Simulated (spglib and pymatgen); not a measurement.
Space group Cmcm (No. 63); a = 6.180 Å, b = 14.604 Å, c = 7.238 Å, α = 90.00°, β = 90.00°, γ = 90.00°

```tsv
atom	site	symmetry	x	y	z
Cs	4c	m2m	0.0000	0.0464	0.7500
Cs	4c	m2m	0.0000	0.2717	0.2500
V	4c	m2m	0.0000	0.6151	0.2500
F	4c	m2m	0.0000	0.7414	0.2500
F	4c	m2m	0.0000	0.4924	0.2500
F	16h	1	0.2807	0.1183	0.0696
```

Generate every atomic position in the conventional cell.

36 atoms, in fractional coordinates:

```csv
atom,x,y,z
Cs,0.0000,0.0464,0.7500
Cs,0.0000,0.9536,0.2500
Cs,0.5000,0.4536,0.2500
Cs,0.5000,0.5464,0.7500
Cs,0.0000,0.2717,0.2500
Cs,0.0000,0.7283,0.7500
Cs,0.5000,0.2283,0.7500
Cs,0.5000,0.7717,0.2500
V,0.0000,0.3849,0.7500
V,0.0000,0.6151,0.2500
V,0.5000,0.1151,0.2500
V,0.5000,0.8849,0.7500
F,0.0000,0.2586,0.7500
F,0.0000,0.7414,0.2500
F,0.5000,0.2414,0.2500
F,0.5000,0.7586,0.7500
F,0.0000,0.4924,0.2500
F,0.0000,0.5076,0.7500
F,0.5000,0.0076,0.7500
F,0.5000,0.9924,0.2500
F,0.2193,0.3817,0.5696
F,0.2193,0.3817,0.9304
F,0.2193,0.6183,0.0696
F,0.2193,0.6183,0.4304
F,0.2807,0.1183,0.0696
F,0.2807,0.1183,0.4304
F,0.2807,0.8817,0.5696
F,0.2807,0.8817,0.9304
F,0.7193,0.1183,0.0696
F,0.7193,0.1183,0.4304
F,0.7193,0.8817,0.5696
F,0.7193,0.8817,0.9304
F,0.7807,0.3817,0.5696
F,0.7807,0.3817,0.9304
F,0.7807,0.6183,0.0696
F,0.7807,0.6183,0.4304
```

Coordinates from mp-27239 of the Materials Project (computed, not measured). (spglib and pymatgen; tolerance 0.01 Å.)
